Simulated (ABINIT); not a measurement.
Converging shifted k-point meshes: CdS (R3m, 2 atoms in the cell)

```xyz
2
Lattice="0.0000 2.8954 2.8954 2.8954 0.0000 2.8954 2.8954 2.8954 0.0000" Properties=species:S:1:pos:R:3 pbc="T T T"
Cd     0.0289     0.0289     0.0289
S      1.4477     1.4477     1.4477
```

Method of the run: PBE, PAW (JTH v2.0 PBE PAW) (plane waves; ABINIT).

Base settings: pseudos = [Cd.GGA_PBE-JTH.xml, S.GGA_PBE-JTH.xml]; ecut = 571 eV; pawecutdg = 1143 eV; pawxcdev = 0; occopt = 3; tsmear = 0.02 eV; ngkpt = 4 4 4; nshiftk = 1; shiftk = 0 0 0; potentials = JTH v2.0 PBE PAW.

In this ladder: shiftk = 0.5 0.5 0.5.

Only quantities that move along the ladder and can be compared are tabulated.

The count of work is k-points × plane waves × bands × iterations; it is no time. Core times come from one kind of shared machine, to one figure; runs under 30 s give none.

The starting cell has typed, rounded lattice constants, without a prior relaxation at this level. Its lattice was rescaled by up to half a per cent. One atom was moved a little off its site on purpose. In the base run, with a pressure of about 5 GPa the cell is away from its equilibrium volume at this level.

| ngkpt | free energy less the last step's (meV/atom) | pressure (GPa) | largest difference of a force vector from the last step's (eV/Å) | count of work / last | core time / last (rough) |
|---|---|---|---|---|---|
| 2 2 2 | 4.01 | 4.56 | 0.524 | 0.0056 | – |
| 3 3 3 | -1.48 | 4.46 | 0.095 | 0.025 | – |
| 4 4 4 | -0.57 | 4.46 | 0.024 | 0.035 | – |
| 5 5 5 | -0.17 | 4.46 | 0.006 | 0.068 | 0.2 |
| 6 6 6 | -0.05 | 4.46 | 0.002 | 0.089 | – |
| 7 7 7 | -0.02 | 4.46 | 0.000 | 0.16 | 0.3 |
| 8 8 8 | -0.01 | 4.46 | 0.000 | 0.21 | 0.3 |
| 9 9 9 | 0.00 | 4.46 | 0.000 | 0.30 | 0.3 |
| 10 10 10 | 0.00 | 4.46 | 0.000 | 0.39 | 0.4 |
| 12 12 12 | 0.00 | 4.46 | 0.000 | 0.65 | 0.5 |
| 13 13 13 | 0.00 | 4.46 | 0.000 | 0.82 | 0.8 |
| 14 14 14 | 0.00 | 4.46 | 0.000 | 1.0 | 1 |

Coarsest ngkpt that holds the pressure within 0.05 GPa of the last step, with all finer ones: 3 3 3, at 0.025 of the last step's count of work; the step before is off by 0.11 GPa.

Coarsest ngkpt that holds the free energy within 0.5 meV/atom of the last step, with all finer ones: 5 5 5, at 0.068 of the last step's count of work and about 0.2 of the last step's time; the step before is off by 0.57 meV/atom.

Coarsest ngkpt that holds the forces within 0.02 eV/Å of the last step, with all finer ones: 5 5 5, at 0.068 of the last step's count of work and about 0.2 of the last step's time; the step before is off by 0.024 eV/Å.
